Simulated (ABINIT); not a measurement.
## Short convergence ladders for Cd (P-3m1, 2 atoms in the cell)

```
CELL_PARAMETERS angstrom
      1.48553    -2.57301     0.00000
      1.48553     2.57301     0.00000
      0.00000     0.00000     5.60314
ATOMIC_POSITIONS crystal
  Cd 0.33333 0.66667 0.25892
  Cd 0.66667 0.33333 0.75000
```

Base method: PBE, PAW (JTH v2.0 PBE PAW) (plane waves; ABINIT 10.0.3).

Base settings: pseudos = [Cd.GGA_PBE-JTH.xml]; ecut = 544 eV; pawecutdg = 1088 eV; pawxcdev = 0; ixc = 11; occopt = 7; tsmear = 0.00367493 Ha; ngkpt = 5 5 2; nshiftk = 1; shiftk = 0 0 0.

The count of work is k-points × plane waves × bands × iterations; it is no time. Core times come from one kind of shared machine, to one figure; runs under 30 s give none.

**The plane-wave cutoff**

Moved along: pawecutdg.

The mesh stays at the base's, so the ladder's end is converged at best in this setting alone.

Only quantities that move along the ladder and can be compared are tabulated.

```tsv
ecut	free energy less the last step's (meV/atom)	pressure (GPa)	largest difference of a force vector from the last step's (eV/Å)	count of work / last	core time / last (rough)
190 eV	21640.31	-646.02	0.234	0.047	–
245 eV	3592.84	-149.68	0.032	0.074	–
299 eV	449.53	-23.78	0.007	0.11	0.2
381 eV	63.76	3.82	0.001	0.16	0.2
490 eV	37.97	3.19	0.000	0.22	0.5
544 eV	29.24	3.74	0.000	0.27	0.3
653 eV	26.13	3.61	0.000	0.33	0.6
1306 eV	0.00	3.83	0.000	1.0	1
```

Coarsest ecut that holds the forces within 0.01 eV/Å of the last step, with all finer ones: 299 eV, at 0.11 of the last step's count of work and about 0.2 of the last step's time; the step before is off by 0.032 eV/Å.

Coarsest ecut that holds the free energy within 5 meV/atom: not settled: the last two steps still differ by 26 meV/atom, over half the tolerance, so the ladder does not show it.

Coarsest ecut that holds the pressure within 0.5 GPa of the last step, with all finer ones: 544 eV, at 0.27 of the last step's count of work and about 0.3 of the last step's time; the step before is off by 0.65 GPa.

At the lowest cutoff the pressure lies 650 GPa under the last step's, the usual sign of Pulay stress in an incomplete plane-wave basis.

**The cutoff for other potential files**

Level: DFT, PBE, plane waves, norm-conserving pseudopotentials (PseudoDojo nc-sr-05 PBE standard).

In this ladder: pseudos = [Cd.upf]; pawecutdg = default; pawxcdev = default; nband = 27; potentials = PseudoDojo nc-sr-05 PBE standard.

The second cell is the first with its lattice scaled by 0.98.

The mesh stays at the base's, so the ladder's end is converged at best in this setting alone.

Only quantities that move along the ladder and can be compared are tabulated.

```tsv
ecut	free energy less the last step's (meV/atom)	energy of the compressed cell less the first (meV/atom)	pressure (GPa)	largest difference of a force vector from the last step's (eV/Å)	count of work / last	core time / last (rough)
626 eV	13918.31	-20.50	-347.87	0.006	0.099	0.10
762 eV	4393.45	93.51	-145.72	0.018	0.14	0.2
980 eV	499.31	49.67	-23.40	0.004	0.21	0.1
1388 eV	1.39	50.17	3.95	0.000	0.32	0.3
2068 eV	0.54	50.16	4.02	0.000	0.64	0.4
2776 eV	0.00	50.16	4.03	0.000	1.0	1
```

Coarsest ecut that holds the pressure within 0.2 GPa of the last step, with all finer ones: 1388 eV, at 0.32 of the last step's count of work and about 0.3 of the last step's time; the step before is off by 27 GPa.

Coarsest ecut that holds the forces within 0.005 eV/Å of the last step, with all finer ones: 980 eV, at 0.21 of the last step's count of work and about 0.1 of the last step's time; the step before is off by 0.018 eV/Å.

Coarsest ecut that holds the energy of the compressed cell less the first within 1 meV/atom of the last step, with all finer ones: 980 eV, at 0.21 of the last step's count of work and about 0.1 of the last step's time; the step before is off by 43 meV/atom.

The energy difference between the two cells stays within 1 meV/atom of the last step's from 980 eV on, the total only from 2068 eV on: much of the error is common to both cells and cancels.

At the lowest cutoff the pressure lies 352 GPa under the last step's, the usual sign of Pulay stress in an incomplete plane-wave basis.

**The relaxed cell against the cutoff**

On Cd (P6_3/mmc, 2 atoms in the cell): atoms on their sites.

In this ladder: kptopt = 1; toldfe = default; tolvrs = 1e-11; ionmov = 2; ntime = 40; tolmxf = 5e-05 Ha/bohr; optcell = 2; dilatmx = 1.08; ecutsm = 0.5 Ha. Moved along: pawecutdg.

The mesh stays at the base's, so the ladder's end is converged at best in this setting alone.

Only quantities that move along the ladder and can be compared are tabulated.

| ecut | relaxed volume (Å³/atom) | relaxation steps | core time / last (rough) |
|---|---|---|---|
| 272 eV | 21.404 | 6 | 0.1 |
| 327 eV | 22.630 | 9 | 0.2 |
| 381 eV | 22.805 | 9 | 0.2 |
| 544 eV | 22.823 | 8 | 0.3 |
| 816 eV | 22.842 | 9 | 0.4 |
| 1088 eV | 22.841 | 8 | 1 |

Coarsest ecut that holds the relaxed volume within 0.046 Å³/atom of the last step, with all finer ones: 381 eV, at about 0.2 of the last step's time; the step before is off by 0.21 Å³/atom.

At the lowest cutoff the cell relaxes to a volume 6.3 % smaller than at the highest.

On the base run: the starting cell has typed, rounded lattice constants, without a prior relaxation at this level. Its lattice was rescaled by up to half a per cent. One atom was moved a little off its site on purpose. Without a gap this mesh is coarse (it stands for a supercell whose shortest vector is 11 Å).
